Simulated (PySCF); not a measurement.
Vertical excitations of a molecule C2H3BO3 from TDDFT-PBE0/def2-SVPD (PySCF), as energy in eV (oscillator strength): 3.14 (0.000), 6.02 (0.005), 6.16 (0.008), 6.46 (0.000), 7.16 (0.031), 7.37 (0.019), 7.46 (0.017), 7.87 (0.004), 8.08 (0.003), 8.12 (0.037). Lowest triplet (TDA): 2.42 eV. The structure is a stationary point at PBE0-D3(BJ)/def2-SVP. One conformer was computed; it need not be the lowest.

Question: Which molecule gave these data?
A) O=CB1OCO1
B) O=C1COB1O
C) CB1OC(=O)O1
D) C=C1OB(O)O1

Answer: B, O=C1COB1O
